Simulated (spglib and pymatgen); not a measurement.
# SmCuO$_{2}$: a form to analyse

This cell was written in a non-standard basis with a shifted origin.

```
SmCuO2
1.0
   -1.83247    -1.05798    -5.67361
   -3.66494    -2.11595     5.67361
   -3.66494     0.00000     0.00000
Cu O Sm
1 2 1
Cartesian
 -3.54636  -0.98349  -1.01994
 -3.54638  -0.98349   0.78455
 -3.54636  -0.98349  -2.82449
 -5.37883  -2.04146   1.81686
```

### Question
Reduce this cell to its standard setting and name the space group.

### Answer
Trigonal, point group -3m, Pearson symbol hR4; the primitive cell holds 4 atoms. Sites, in one of the equivalent choices of origin:

Space group R-3m, hexagonal axes (No. 166); a = 3.665 Å, b = 3.665 Å, c = 17.021 Å, α = 90.00°, β = 90.00°, γ = 120.00°

```
atom  site  symmetry       x       y       z
----  ----  --------  ------  ------  ------
Sm      3b       -3m  0.0000  0.0000  0.5000
Cu      3a       -3m  0.0000  0.0000  0.0000
O       6c        3m  0.0000  0.0000  0.1060
```

Structure: Materials Project mp-13695, relaxed with DFT. Analysis: spglib and pymatgen, 0.01 Å.
